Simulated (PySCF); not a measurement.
Gas-phase reaction: B₃N₃Cl₃H₃ + 3 H₂BNH₂ ⇌ 3 NH₃ + borazine + 3 BCl

Computed with PySCF (xtb for GFN2) and rigid-rotor harmonic-oscillator thermochemistry at 1 bar. † marks an energy on the PBE0/def2-TZVP geometry and frequencies; other levels use their own. MP2 and CCSD(T) freeze the core. 6-31G* has spherical d functions here. All species are closed-shell singlets. B3LYP is the form with VWN-RPA correlation. H₂BNH₂: computed as isolated molecules; such fragments, hydroxides, amides, oligomers or adducts are transient or little studied in the gas. MP2 isn't extrapolated to the basis-set limit. CCSD(T) isn't extrapolated to the basis-set limit.

| level | ΔH°(298 K), kJ |
|---|---|
| B3LYP/6-31G* | ___ |
| BLYP/def2-TZVP† | 1140 |
| CCSD(T)/def2-SVP† | 1187 |
| GFN2-xTB | 1277 |
| HF/def2-TZVP† | 1136 |
| M06-2X/def2-TZVP† | ___ |
| MP2/def2-TZVPP† | ___ |
| r2SCAN/def2-TZVP† | ___ |
| LDA/def2-TZVP† | 1359 |
| ωB97X-V/def2-TZVP† | 1225 |

### Question
Some entries are withheld; supply them.

### Answer

- B3LYP/6-31G*, ΔH°(298 K), kJ: 1256
- M06-2X/def2-TZVP†, ΔH°(298 K), kJ: 1223
- MP2/def2-TZVPP†, ΔH°(298 K), kJ: 1225
- r2SCAN/def2-TZVP†, ΔH°(298 K), kJ: 1248
